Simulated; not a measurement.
# Current against voltage: C6, between Al atomic chains, part 2 of 2

Is the junction ohmic, and where does the voltage drop?

DFT PBE, plane waves, PAW; relaxation of a junction, electrodes held but for their tips (the session's first sound run).

So far. Step 2 (Relaxation of the scattering region): The largest force component on a free atom ends at 0.042 eV/Å, under the limit of 0.07. The apex atoms end 10.12 Å apart, and their nearest bridge atoms lie at 1.85 Å (Al–C) and 1.85 Å (Al–C).

**3. Current against voltage**

This step: DFT PBE, plane waves, PAW; current against voltage, self-consistent under bias.

Vacuum beyond both ends lets the two leads hold different Fermi levels, and the density is solved anew at each bias. Each lead has 17 atoms, since a wire screens slowly.

input.yaml

```yaml
crystal:
  lattice:
    - [6.0, 0.0, 0.0]
    - [0.0, 6.0, 0.0]
    - [0.0, 0.0, 101.273]
  atoms:
    - { symbol: Al, position: [0.5, 0.5, -1.0e-10] }
    - { symbol: Al, position: [0.5, 0.5, 0.0237970634] }
    - { symbol: Al, position: [0.5, 0.5, 0.0475941269] }
    - { symbol: Al, position: [0.5, 0.5, 0.0713911899] }
    - { symbol: Al, position: [0.5, 0.5, 0.0951882539] }
    - { symbol: Al, position: [0.5, 0.5, 0.1189853169] }
    - { symbol: Al, position: [0.5, 0.5, 0.1427823804] }
    - { symbol: Al, position: [0.5, 0.5, 0.1665794439] }
    - { symbol: Al, position: [0.5, 0.5, 0.1903765069] }
    - { symbol: Al, position: [0.5, 0.5, 0.2141735704] }
    - { symbol: Al, position: [0.5, 0.5, 0.2379706339] }
    - { symbol: Al, position: [0.5, 0.5, 0.2617676969] }
    - { symbol: Al, position: [0.5, 0.5, 0.2855647609] }
    - { symbol: Al, position: [0.5, 0.5, 0.3093618239] }
    - { symbol: Al, position: [0.5, 0.5, 0.3331588874] }
    - { symbol: Al, position: [0.5, 0.5, 0.3569543097] }
    - { symbol: Al, position: [0.5, 0.5, 0.380894923] }
    - { symbol: C, position: [0.5, 0.5, 0.3991637075] }
    - { symbol: C, position: [0.5, 0.5, 0.4115681023] }
    - { symbol: C, position: [0.5, 0.5, 0.4246949034] }
    - { symbol: C, position: [0.5, 0.5, 0.4370648943] }
    - { symbol: C, position: [0.5, 0.5, 0.4501916955] }
    - { symbol: C, position: [0.5, 0.5, 0.4625960902] }
    - { symbol: Al, position: [0.5, 0.5, 0.4808648747] }
    - { symbol: Al, position: [0.5, 0.5, 0.5048054881] }
    - { symbol: Al, position: [0.5, 0.5, 0.5286009104] }
    - { symbol: Al, position: [0.5, 0.5, 0.5523979739] }
    - { symbol: Al, position: [0.5, 0.5, 0.5761950369] }
    - { symbol: Al, position: [0.5, 0.5, 0.5999921009] }
    - { symbol: Al, position: [0.5, 0.5, 0.6237891639] }
    - { symbol: Al, position: [0.5, 0.5, 0.6475862274] }
    - { symbol: Al, position: [0.5, 0.5, 0.6713832909] }
    - { symbol: Al, position: [0.5, 0.5, 0.6951803539] }
    - { symbol: Al, position: [0.5, 0.5, 0.7189774174] }
    - { symbol: Al, position: [0.5, 0.5, 0.7427744809] }
    - { symbol: Al, position: [0.5, 0.5, 0.7665715439] }
    - { symbol: Al, position: [0.5, 0.5, 0.7903686079] }
    - { symbol: Al, position: [0.5, 0.5, 0.8141656709] }
    - { symbol: Al, position: [0.5, 0.5, 0.8379627344] }
    - { symbol: Al, position: [0.5, 0.5, 0.8617597979] }
kpoints:
  mp_grid: { grid: [1, 1, 1] }
scf:
  occupations: { method: fermi_dirac, width: 0.1 }
hamiltonian:
  xc: pbe
output:
  current_voltage:
    leads: [[10, 11], [28, 29]]
    bias: [0.3, 0.6, 1.0, 1.5]
    electrode_ends: [16, 23]
    kmesh: [1, 1]
  write_potential: true
  write_density: true
  volumetric_format: npy
basis:
  ecutwfc: "340 eV"
```

Command:

```bash
$ dft run input.yaml --threads 8 --pin off --max-ram 16384MiB --backend cpu --events-out ev --progress --plain --runs-dir out
```

Numbers of over 12 decimals in the logs are rounded to 6 here.

The log of the run:

```text
[...]
Crystal: 40 atoms, lattice volume = 3645.828 Å³
Basis set: ecut = 340 eV, 51661 PW (Γ)
Bands: 103, of which v1, the nominal top of the filled ones, is band 63 counted from 1 (62 counted from 0)
Symmetry: 16 space group operations
[...]
k-points: 1
[...]
SCF iter   1: F=—  HF=-19703.204620 eV  |F-HF|=—  |Δ(HF+E_count)|=         —  Δρ=4.30e-3  dr2=2.93e1  ethr=1.77e-3  ⟨swp⟩=9.0  Hψ=540  notcnv=0
[...]
SCF iter  12: F=-19702.804535 eV  HF=-19702.804535 eV  |F-HF|=2.41e-8  |Δ(HF+E_count)|=  6.29e-10  Δρ=3.40e-7  dr2=3.17e-8  ethr=7.94e-11  ⟨swp⟩=25.0  Hψ=384  notcnv=0
SCF 1 converged in 12 iterations: F = -19702.804535 eV  dr2 = 3.17e-8
[...]
bias +0 V, iteration  1: dr2 7.78e0 eV, mean Fermi level -1.7481 eV
bias +0 V, iteration  2: dr2 7.35e-1 eV, mean Fermi level -1.7266 eV
bias +0 V, iteration  3: dr2 1.26e-1 eV, mean Fermi level -1.7440 eV
bias +0 V, iteration  4: dr2 1.08e-2 eV, mean Fermi level -1.7377 eV
bias +0 V, iteration  5: dr2 2.30e-3 eV, mean Fermi level -1.7379 eV
bias +0 V, iteration  6: dr2 2.82e-4 eV, mean Fermi level -1.7380 eV
bias +0 V, iteration  7: dr2 1.27e-4 eV, mean Fermi level -1.7380 eV
bias +0 V, iteration  8: dr2 8.97e-6 eV, mean Fermi level -1.7379 eV
bias +0 V, iteration  9: dr2 1.77e-6 eV, mean Fermi level -1.7378 eV
bias +0 V, iteration 10: dr2 1.07e-6 eV, mean Fermi level -1.7378 eV
bias +0 V, iteration 11: dr2 5.94e-7 eV, mean Fermi level -1.7378 eV
bias +0 V, iteration 12: dr2 7.38e-8 eV, mean Fermi level -1.7378 eV
bias +0.3 V, iteration  1: dr2 1.02e2 eV, mean Fermi level -1.7281 eV
bias +0.3 V, iteration  2: dr2 1.43e1 eV, mean Fermi level -1.7326 eV
bias +0.3 V, iteration  3: dr2 6.99e-1 eV, mean Fermi level -1.7270 eV
bias +0.3 V, iteration  4: dr2 8.66e-2 eV, mean Fermi level -1.7305 eV
bias +0.3 V, iteration  5: dr2 5.87e-2 eV, mean Fermi level -1.7286 eV
bias +0.3 V, iteration  6: dr2 3.05e-3 eV, mean Fermi level -1.7299 eV
bias +0.3 V, iteration  7: dr2 1.31e-3 eV, mean Fermi level -1.7296 eV
bias +0.3 V, iteration  8: dr2 4.85e-4 eV, mean Fermi level -1.7299 eV
bias +0.3 V, iteration  9: dr2 3.48e-4 eV, mean Fermi level -1.7299 eV
bias +0.3 V, iteration 10: dr2 2.57e-5 eV, mean Fermi level -1.7299 eV
bias +0.3 V, iteration 11: dr2 1.63e-5 eV, mean Fermi level -1.7298 eV
bias +0.3 V, iteration 12: dr2 8.60e-7 eV, mean Fermi level -1.7298 eV
bias +0.3 V, iteration 13: dr2 5.49e-7 eV, mean Fermi level -1.7299 eV
bias +0.3 V, iteration 14: dr2 1.08e-7 eV, mean Fermi level -1.7298 eV
bias +0.3 V, iteration 15: dr2 1.57e-8 eV, mean Fermi level -1.7298 eV
bias +0.6 V, iteration  1: dr2 7.37e0 eV, mean Fermi level -1.7106 eV
bias +0.6 V, iteration  2: dr2 1.68e0 eV, mean Fermi level -1.7177 eV
bias +0.6 V, iteration  3: dr2 5.76e-1 eV, mean Fermi level -1.7133 eV
bias +0.6 V, iteration  4: dr2 5.72e-2 eV, mean Fermi level -1.7170 eV
bias +0.6 V, iteration  5: dr2 1.57e-2 eV, mean Fermi level -1.7153 eV
bias +0.6 V, iteration  6: dr2 5.78e-3 eV, mean Fermi level -1.7157 eV
bias +0.6 V, iteration  7: dr2 2.34e-3 eV, mean Fermi level -1.7155 eV
bias +0.6 V, iteration  8: dr2 3.48e-4 eV, mean Fermi level -1.7157 eV
bias +0.6 V, iteration  9: dr2 3.72e-4 eV, mean Fermi level -1.7158 eV
bias +0.6 V, iteration 10: dr2 3.71e-5 eV, mean Fermi level -1.7158 eV
bias +0.6 V, iteration 11: dr2 8.36e-6 eV, mean Fermi level -1.7158 eV
bias +0.6 V, iteration 12: dr2 4.91e-7 eV, mean Fermi level -1.7158 eV
bias +0.6 V, iteration 13: dr2 6.26e-7 eV, mean Fermi level -1.7158 eV
bias +0.6 V, iteration 14: dr2 7.29e-8 eV, mean Fermi level -1.7158 eV
bias +1 V, iteration  1: dr2 3.60e1 eV, mean Fermi level -1.6837 eV
bias +1 V, iteration  2: dr2 2.56e1 eV, mean Fermi level -1.7187 eV
bias +1 V, iteration  3: dr2 8.95e0 eV, mean Fermi level -1.7115 eV
bias +1 V, iteration  4: dr2 6.66e-1 eV, mean Fermi level -1.7115 eV
bias +1 V, iteration  5: dr2 1.04e-1 eV, mean Fermi level -1.7094 eV
bias +1 V, iteration  6: dr2 3.69e-2 eV, mean Fermi level -1.7087 eV
bias +1 V, iteration  7: dr2 1.21e-3 eV, mean Fermi level -1.7077 eV
bias +1 V, iteration  8: dr2 1.21e-3 eV, mean Fermi level -1.7075 eV
bias +1 V, iteration  9: dr2 2.45e-3 eV, mean Fermi level -1.7076 eV
bias +1 V, iteration 10: dr2 2.43e-4 eV, mean Fermi level -1.7077 eV
bias +1 V, iteration 11: dr2 1.32e-4 eV, mean Fermi level -1.7078 eV
bias +1 V, iteration 12: dr2 4.77e-5 eV, mean Fermi level -1.7078 eV
bias +1 V, iteration 13: dr2 2.65e-5 eV, mean Fermi level -1.7077 eV
bias +1 V, iteration 14: dr2 2.45e-6 eV, mean Fermi level -1.7077 eV
bias +1 V, iteration 15: dr2 2.83e-6 eV, mean Fermi level -1.7077 eV
bias +1 V, iteration 16: dr2 1.78e-7 eV, mean Fermi level -1.7077 eV
bias +1 V, iteration 17: dr2 1.28e-7 eV, mean Fermi level -1.7078 eV
bias +1 V, iteration 18: dr2 3.10e-7 eV, mean Fermi level -1.7078 eV
bias +1 V, iteration 19: dr2 1.21e-7 eV, mean Fermi level -1.7078 eV
bias +1 V, iteration 20: dr2 2.96e-8 eV, mean Fermi level -1.7078 eV
bias +1.5 V, iteration  1: dr2 4.41e0 eV, mean Fermi level -1.6791 eV
bias +1.5 V, iteration  2: dr2 3.50e0 eV, mean Fermi level -1.6942 eV
bias +1.5 V, iteration  3: dr2 2.17e0 eV, mean Fermi level -1.6903 eV
bias +1.5 V, iteration  4: dr2 1.80e0 eV, mean Fermi level -1.6989 eV
bias +1.5 V, iteration  5: dr2 5.02e-1 eV, mean Fermi level -1.6959 eV
bias +1.5 V, iteration  6: dr2 3.72e-2 eV, mean Fermi level -1.7002 eV
bias +1.5 V, iteration  7: dr2 1.09e-2 eV, mean Fermi level -1.7008 eV
bias +1.5 V, iteration  8: dr2 2.14e-3 eV, mean Fermi level -1.7018 eV
bias +1.5 V, iteration  9: dr2 7.04e-3 eV, mean Fermi level -1.7016 eV
bias +1.5 V, iteration 10: dr2 6.69e-4 eV, mean Fermi level -1.7014 eV
bias +1.5 V, iteration 11: dr2 1.31e-4 eV, mean Fermi level -1.7017 eV
bias +1.5 V, iteration 12: dr2 4.31e-5 eV, mean Fermi level -1.7017 eV
bias +1.5 V, iteration 13: dr2 4.91e-5 eV, mean Fermi level -1.7017 eV
bias +1.5 V, iteration 14: dr2 9.78e-6 eV, mean Fermi level -1.7017 eV
bias +1.5 V, iteration 15: dr2 3.35e-5 eV, mean Fermi level -1.7017 eV
bias +1.5 V, iteration 16: dr2 3.05e-6 eV, mean Fermi level -1.7016 eV
bias +1.5 V, iteration 17: dr2 6.47e-6 eV, mean Fermi level -1.7016 eV
bias +1.5 V, iteration 18: dr2 1.53e-7 eV, mean Fermi level -1.7016 eV
bias +1.5 V, iteration 19: dr2 6.86e-7 eV, mean Fermi level -1.7016 eV
bias +1.5 V, iteration 20: dr2 2.42e-7 eV, mean Fermi level -1.7016 eV
bias +1.5 V, iteration 21: dr2 3.87e-8 eV, mean Fermi level -1.7016 eV
transmission: 6 of 51 steps passed
transmission: 22 of 51 steps passed
[...]
transmission: 51 of 51 steps passed
WARN: The output density's exchange-correlation potential varies sharply where the density is thin. Do not read a vacuum level from v_tot or v_xc, or from such a field of the output density. On a cell that repeats whose density bears no net charge and no dipole along the vacuum's axis use v_es (v_loc + v_h of the components); under efield.dipole_correction with no amplitude use v_es + v_field, which holds any externa [...]
SCF converged after 12 iterations
Free energy (F): -19702.804535 eV
[...]
Internal energy: -19701.073935 eV  (E = F + TS)
E sigma→0 (E₀):  -19701.939235 eV
Entropy (-TS):   -1.730600 eV (-43.265 meV/atom)
Fermi energy:    -1.754663 eV
[...]
--- Band table (eV) ---
  k-point 0: bands = [... 59 lower, -1.8690, -1.8690, -1.8300, -1.8300, -1.7219, -1.7219, -1.6682, -1.6682, ... 36 higher]
--- Current–voltage curve ---
  leads      : [10, 11] from 101.27 to 137.42 and [28, 29] from 152.40 to 188.55 Å, reservoirs outside 124.28 and 165.54
  electrodes : end at 139.85 and 149.97 Å
  density    : 234 bands, filled at a thermal energy of 2.585e-2 eV; current at 300 K
  bias (V)   current (A)   every other point   every other energy   edges, levels   drop (V)   electrons moved   misfit (meV)   iterations
        +0      0.0000e0                   -             0.0000e0        0.0000e0     +0.000            0.00e0           23.2   12
      +0.3     3.1509e-5                   -            3.1509e-5      7.9746e-11     +0.071           4.77e-3           31.2   15
[...]
+1     6.2531e-5                   -            6.2519e-5        0.0000e0     +0.626           2.44e-2           26.3   20
[...]
At 0 V the conductance is 1.1791e-4 S, 3.2752e14 S/m².
```

The job ended after 11 min (8 threads of Arm Neoverse N1, shared host; peak memory 3.6 GiB; 76 min of CPU time).

The column dr2 measures how far the density is from self-consistency, as an energy; F and HF (Harris–Foulkes) agree once it is small.

This step gave:

| Quantity | Value |
| --- | --- |
| conductance at zero bias | 1.522 G₀ |
| current at the highest bias | 79.35 μA |
| largest misfit of the leads | 31.20 meV |

Cell area 36.000 Å^2. Current through one cell against bias:

```
bias (V)  current through one cell (μA)
   0.000                              0
   0.300                           31.5
   0.600                           53.9
   1.000                           62.5
   1.500                           79.4
```

Bias 0 V. Transmission and channels at 0 V against energy, zero at the mean Fermi level:

```csv
energy (eV),transmission,"channels, lower lead","channels, upper lead"
-0.259,0.620,2,2
-0.233,0.702,2,2
-0.207,0.805,2,2
-0.181,0.927,2,2
-0.155,1.06,2,2
-0.129,1.19,2,2
-0.103,1.31,2,2
-0.078,1.41,2,2
-0.052,1.48,2,2
-0.026,1.53,2,2
0.000,1.55,2,2
0.026,1.56,2,2
0.052,1.55,2,2
0.078,1.53,2,2
0.103,1.51,2,2
0.129,1.49,2,2
0.155,1.47,2,2
0.181,1.45,2,2
0.207,1.44,2,2
0.233,1.43,2,2
0.259,1.44,2,2
```

Bias 0.6 V. Transmission and channels at 0.6 V against energy, zero at the mean Fermi level:

| energy (eV) | transmission | channels, lower lead | channels, upper lead |
| --- | --- | --- | --- |
| -0.569 | 0 | 0 | 0 |
| -0.543 | 0 | 0 | 2 |
| -0.517 | 0 | 0 | 2 |
| -0.465 | 0 | 0 | 2 |
| -0.439 | 0 | 0 | 2 |
| -0.414 | 0 | 0 | 2 |
| -0.388 | 0 | 0 | 2 |
| -0.362 | 0 | 0 | 2 |
| -0.310 | 0 | 0 | 2 |
| -0.284 | 0.382 | 2 | 2 |
| -0.259 | 0.718 | 2 | 2 |
| -0.233 | 0.941 | 2 | 2 |
| -0.207 | 1.04 | 2 | 2 |
| -0.181 | 1.06 | 2 | 2 |
| -0.129 | 1.02 | 2 | 2 |
| -0.103 | 1.00 | 2 | 2 |
| -0.078 | 1.00 | 2 | 2 |
| -0.052 | 1.02 | 2 | 2 |
| -0.026 | 1.05 | 2 | 2 |
| 0.000 | 1.09 | 2 | 2 |
| 0.026 | 1.14 | 2 | 2 |
| 0.052 | 1.20 | 2 | 2 |
| 0.078 | 1.26 | 2 | 2 |
| 0.103 | 1.33 | 2 | 2 |
| 0.129 | 1.39 | 2 | 2 |
| 0.181 | 1.51 | 2 | 2 |
| 0.207 | 1.55 | 2 | 2 |
| 0.233 | 1.60 | 2 | 2 |
| 0.259 | 1.63 | 2 | 2 |
| 0.284 | 1.66 | 2 | 2 |
| 0.310 | 1.68 | 2 | 2 |
| 0.362 | 1.72 | 2 | 2 |
| 0.388 | 1.73 | 2 | 2 |
| 0.414 | 1.75 | 2 | 3 |
| 0.439 | 1.77 | 2 | 3 |
| 0.465 | 1.79 | 2 | 3 |
| 0.517 | 1.83 | 2 | 3 |
| 0.543 | 1.85 | 2 | 3 |
| 0.569 | 1.87 | 2 | 3 |

Bias 1.5 V. The transmission and channels at 1.5 V by energy, zero at the mean Fermi level:

```csv
energy (eV),transmission,"channels, lower lead","channels, upper lead"
-1.008,0,0,0
-0.905,0,0,2
-0.801,0,0,2
-0.698,0,0,2
-0.595,0,0,2
-0.491,0,0,2
-0.388,0,0,2
-0.310,0,0,2
-0.207,0,0,2
-0.103,0,0,2
0.000,0,0,3
0.103,0.900,2,3
0.207,1.20,2,3
0.310,1.30,2,3
0.388,1.47,2,3
0.491,1.70,2,3
0.595,1.86,2,3
0.698,1.94,2,3
0.801,1.98,2,3
0.905,2.00,2,3
1.008,1.99,2,3
```

The Hartree potential energy less that at 0 V, planar mean (0.3 V) oscillates, so the rows of the table below give means over windows of 5 Å about each position, cut where the curve ends. Its maxima inside the range that stand out by 2 % of the span (Å: eV): 103.1: 0.159, 129.8: 0.0667, 138.5: 0.0768, 155.9: -0.0269, 166.4: -0.0392. Its minima: 125.4: 0.0216, 133.8: 0.0161, 150.4: -0.0908, 161.2: -0.0739, 183.3: -0.141.

Hartree potential energy less that at 0 V, planar mean against z; means over each step:

| z (Å) | 0.3 V (eV) | 0.6 V (eV) | 1 V (eV) | 1.5 V (eV) |
| --- | --- | --- | --- | --- |
| 95 | 0.0430 | 0.0976 | 0.161 | 0.238 |
| 100 | 0.133 | 0.274 | 0.452 | 0.671 |
| 105 | 0.158 | 0.322 | 0.530 | 0.785 |
| 110 | 0.154 | 0.316 | 0.523 | 0.778 |
| 115 | 0.120 | 0.265 | 0.463 | 0.702 |
| 120 | 0.0644 | 0.160 | 0.340 | 0.538 |
| 125 | 0.0315 | 0.0984 | 0.281 | 0.470 |
| 130 | 0.0551 | 0.139 | 0.323 | 0.512 |
| 135 | 0.0329 | 0.0817 | 0.253 | 0.440 |
| 140 | 0.0472 | 0.102 | 0.242 | 0.415 |
| 145 | -0.0164 | -0.0305 | 0.0122 | 0.114 |
| 150 | -0.0717 | -0.181 | -0.354 | -0.506 |
| 155 | -0.0367 | -0.118 | -0.317 | -0.559 |
| 160 | -0.0624 | -0.158 | -0.366 | -0.601 |
| 165 | -0.0491 | -0.150 | -0.352 | -0.597 |
| 170 | -0.0596 | -0.151 | -0.349 | -0.583 |
| 175 | -0.107 | -0.220 | -0.406 | -0.639 |
| 180 | -0.136 | -0.267 | -0.455 | -0.693 |
| 185 | -0.139 | -0.273 | -0.465 | -0.709 |
| 190 | -0.122 | -0.233 | -0.392 | -0.593 |
| 195 | -0.0394 | -0.0659 | -0.112 | -0.170 |

The electron density less that at 0 V, planar mean (0.3 V) oscillates, so the rows of the table below give means over windows of 5 Å about each position, cut where the curve ends. Its first 14 maxima inside the range that stand out by 2 % of the span (Å: e/Å³): 100.0: 5.7e-5, 102.4: 3.0e-5, 105.2: 4.7e-6, 108.2: 1.3e-5, 110.5: 2.7e-5, 112.9: 4.7e-5, 115.2: 6.1e-5, 117.6: 5.8e-5, 120.4: 2.4e-5, 122.3: 1.0e-4, 124.8: -2.4e-5, 129.8: 8.8e-5, 131.9: 3.5e-5, 133.8: -7.1e-5. Its first 14 minima: 101.4: 9.6e-6, 103.7: -7.7e-6, 106.8: -4.6e-6, 109.5: -9.3e-6, 112.0: -1.4e-5, 114.2: -3.0e-5, 116.7: -5.5e-5, 118.9: -1.0e-4, 121.4: -1.3e-5, 123.8: -8.0e-5, 125.7: -6.9e-5, 131.1: 9.1e-6, 133.2: -8.3e-5, 134.5: -8.6e-5.

Table of electron density less that at 0 V, planar mean by z; means over each step:

```csv
z (Å),0.3 V (e/Å³),0.6 V (e/Å³),1 V (e/Å³),1.5 V (e/Å³)
95,-4.1e-7,1.8e-7,1.2e-6,3.0e-6
100,2.6e-5,5.1e-5,8.6e-5,1.3e-4
105,2.3e-6,4.1e-6,6.2e-6,8.4e-6
110,5.1e-6,7.4e-6,8.8e-6,1.1e-5
115,9.4e-6,1.7e-5,1.9e-5,2.5e-5
120,-8.4e-7,-1.2e-5,-2.0e-5,-3.0e-5
125,-3.1e-5,-3.9e-5,-3.0e-5,-2.4e-5
130,3.9e-5,7.7e-5,7.5e-5,6.9e-5
135,-3.8e-5,-8.9e-5,-9.7e-5,-1.0e-4
140,2.4e-5,5.3e-5,6.5e-5,7.2e-5
145,-5.6e-8,4.7e-6,2.0e-5,3.9e-5
150,-2.8e-5,-6.4e-5,-1.1e-4,-1.5e-4
155,3.5e-5,6.6e-5,1.1e-4,1.4e-4
160,-2.2e-5,-2.6e-5,-4.0e-5,-3.8e-5
165,1.5e-5,1.1e-5,1.7e-5,5.2e-6
170,4.5e-6,1.3e-5,8.2e-6,9.7e-6
175,-5.3e-6,-7.0e-6,-4.1e-6,-1.5e-6
180,-4.4e-6,-7.6e-6,-8.2e-6,-9.6e-6
185,2.4e-7,-1.1e-6,-5.6e-6,-1.2e-5
190,-2.8e-5,-5.5e-5,-8.8e-5,-1.3e-4
195,-9.2e-7,-1.0e-6,-1.4e-6,-1.7e-6
```

By hand: at 1.5 V the window reaches from -0.75 to 0.75 eV, and the mean transmission a spin over it is 0.684. With sharp Fermi edges I = G0 × V × T̄ = 77.48 μS × 1.5 V × 0.684 = 79.5 μA, against 79.4 μA from the program at 300 K.

The zero-bias conductance is 1.52 G₀; current over voltage goes 1.36 at +0.3 V, 1.16 at +0.6 V, 0.807 at +1 V and 0.683 at +1.5 V in the same unit. The leads' misfit reaches 31 meV.

**4. Summary of results**

| Item | Value |
| --- | --- |
| conductance at zero bias | 1.52 G₀ |
| current at +0.3 V | 31.5 μA |
| current at +0.6 V | 53.9 μA |
| current at +1 V | 62.5 μA |
| current at +1.5 V | 79.4 μA |

In words: The junction conducts 1.52 G₀ at zero bias and carries 79.4 μA at 1.50 V. At 1.50 V the current is 0.45 times what the zero-bias conductance would give; over all biases of the sweep that ratio lies between 0.45 and 0.89. Of the 1.50 V, 1.06 V drops at the junction and the rest at the reservoirs. By +1 V a band edge of a lead has entered the bias window, and at +1.5 V 54 % of the window has no channel on one side; narrow lead bands can shape the curve there. A wire screens slowly, so the current depends on the leads' length and the box width; neither was converged here. Transport is coherent and elastic here: the atoms are frozen, so scattering by vibrations plays no part. A cutoff under the files' recommended one was taken to save time; its effect on T(E) was not tested here.

[Logs are printed without paths, hosts, clocks, repeated set-up lines and the standing remarks that a program may print on its own settings, such as how far it seeks lower states.]

[Hosts, paths, dates, database ids (printed as entryN), source tags and the programs' standing remarks are cut or masked in the printed files.]
